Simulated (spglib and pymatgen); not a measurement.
Space group R-3, hexagonal axes (No. 148); a = b = 5.5807 Å, c = 13.4387 Å, α = β = 90.00°, γ = 120.00°

| atom | site | symmetry | x | y | z |
|---|---|---|---|---|---|
| La | 6c | 3. | 0.0000 | 0.0000 | 0.2506 |
| Mg | 3a | -3. | 0.0000 | 0.0000 | 0.0000 |
| Ge | 3b | -3. | 0.0000 | 0.0000 | 0.5000 |
| O | 18f | 1 | 0.2400 | 0.3484 | 0.0849 |

All O atoms are moved by 0.15 Å along [100], the rest is kept.

Question: Give the symmetry of the changed crystal and its independent sites.

Answer: Triclinic, point group 1 (order 1, from 6), Pearson symbol aP10. (No energy is implied.) Sites in one of the equivalent settings:

Space group P1 (No. 1); a = 5.5180 Å, b = 5.5180 Å, c = 5.5180 Å, α = 60.75°, β = 60.75°, γ = 60.75°

```csv
atom,site,symmetry,x,y,z
La,1a,1,0.2506,0.2506,0.2506
La,1a,1,0.7494,0.7494,0.7494
Mg,1a,1,0.0000,0.0000,0.0000
Ge,1a,1,0.5000,0.5000,0.5000
O,1a,1,0.7634,0.1665,0.3249
O,1a,1,0.2904,0.7797,0.6751
O,1a,1,0.2203,0.2980,0.7365
O,1a,1,0.8335,0.6482,0.2635
O,1a,1,0.3518,0.7096,0.1934
O,1a,1,0.7020,0.2366,0.8066
```

Coordinates from mp-11585 of the Materials Project (computed, not measured). Worked out with spglib and pymatgen to 0.01 Å.
